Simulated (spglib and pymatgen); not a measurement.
```cif
data_C4Fe2Ho2
_chemical_formula_sum 'Ho2 Fe2 C4'
_space_group_name_H-M_alt 'Amm2'
_space_group_IT_number 38
_space_group_name_Hall 'A 2 -2'
_cell_length_a 3.57576
_cell_length_b 4.51861
_cell_length_c 5.95566
_cell_angle_alpha 90.000
_cell_angle_beta 90.000
_cell_angle_gamma 90.000
loop_
_space_group_symop_operation_xyz
  'x, y, z'
  '-x, -y, z'
  '-x, y, z'
  'x, -y, z'
  'x, y+1/2, z+1/2'
  '-x, -y+1/2, z+1/2'
  '-x, y+1/2, z+1/2'
  'x, -y+1/2, z+1/2'
loop_
_atom_site_label
_atom_site_type_symbol
_atom_site_symmetry_multiplicity
_atom_site_Wyckoff_symbol
_atom_site_fract_x
_atom_site_fract_y
_atom_site_fract_z
_atom_site_occupancy
Ho1 Ho 2 a 0.00000 0.00000 0.00820 1
Fe1 Fe 2 b 0.50000 0.50000 0.10823 1
C1 C 4 e 0.50000 0.15579 0.29928 1
```

List the strongest reflections for neutron radiation (λ = 1.5401 Å).

Simulated powder pattern, neutron, λ = 1.5401 Å (kinematic, ideal powder, no thermal factors, coherent scattering alone; the 30 strongest lines at most, above 1 %, up to 2θ = 90°):

| 2θ (°) | d (Å) | I/Imax (%) | hkl |
|---|---|---|---|
| 24.70 | 3.600 | 1.6 | (011) |
| 24.87 | 3.576 | 34 | (100) |
| 35.34 | 2.537 | 100 | (111) |
| 39.33 | 2.288 | 38 | (102) |
| 39.86 | 2.259 | 10 | (020) |
| 47.55 | 1.910 | 1.2 | (120) |
| 50.13 | 1.818 | 40 | (013) |
| 50.66 | 1.800 | 31 | (022) |
| 51.02 | 1.788 | 40 | (200) |
| 56.75 | 1.620 | 29 | (113) |
| 57.24 | 1.608 | 19 | (122) |
| 62.29 | 1.489 | 10 | (004) |
| 63.65 | 1.460 | 20 | (031) |
| 66.63 | 1.402 | 8.7 | (220) |
| 68.14 | 1.375 | 20 | (104) |
| 69.45 | 1.352 | 51 | (131) |
| 74.34 | 1.275 | 45 | (213) |
| 74.76 | 1.268 | 35 | (222) |
| 80.49 | 1.192 | 4.8 | (300) |
| 81.96 | 1.174 | 29 | (124) |
| 83.91 | 1.152 | 4.7 | (015) |
| 84.61 | 1.144 | 14 | (204) |
| 85.21 | 1.138 | 17 | (133) |
| 85.77 | 1.132 | 26 | (311) |
| 85.83 | 1.131 | 29 | (231) |
| 85.95 | 1.130 | 1.3 | (040) |
| 88.20 | 1.107 | 12 | (302) |
| 89.24 | 1.096 | 2.9 | (115) |

The structure is the DFT-relaxed one (GGA, GGA+U or r2SCAN) of Materials Project entry mp-1018052. Worked out with spglib and pymatgen to 0.01 Å.
